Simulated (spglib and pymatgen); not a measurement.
```yaml
crystal:
  lattice:
    - [-1.93203, 2.99355, 5.90536]
    - [1.93203, -2.99355, 5.90536]
    - [1.93203, 2.99355, -5.90536]
  atoms:
    - { symbol: Ba, position: [0.50000, 0.50000, 0.00000] }
    - { symbol: Nd, position: [0.79726, 0.29726, 0.50000] }
    - { symbol: Nd, position: [0.20274, 0.70274, 0.50000] }
    - { symbol: Ni, position: [0.00000, 0.00000, 0.00000] }
    - { symbol: O, position: [0.00000, 0.50000, 0.50000] }
    - { symbol: O, position: [0.90354, 0.14505, 0.75849] }
    - { symbol: O, position: [0.09646, 0.85495, 0.24151] }
    - { symbol: O, position: [0.38656, 0.14505, 0.24151] }
    - { symbol: O, position: [0.61344, 0.85495, 0.75849] }
```

**Question.** Give it as an XYZ file.

**Answer.** 
```xyz
9
Lattice="-1.9320 2.9935 5.9054 1.9320 -2.9935 5.9054 1.9320 2.9935 -5.9054" Properties=species:S:1:pos:R:3 pbc="T T T"
Ba     0.0000     0.0000     5.9054
Nd     0.0000     2.9935     3.5109
Nd     1.9320     0.0000     2.3945
Ni     0.0000     0.0000     0.0000
O      1.9320     0.0000     0.0000
O      0.0000     4.5412     1.7131
O      1.9320    -1.5476     4.1922
O      0.0000     1.4459     1.7131
O      1.9320     1.5476     4.1922
```

Structure: Materials Project mp-18763, relaxed with DFT. (spglib and pymatgen; tolerance 0.01 Å.)
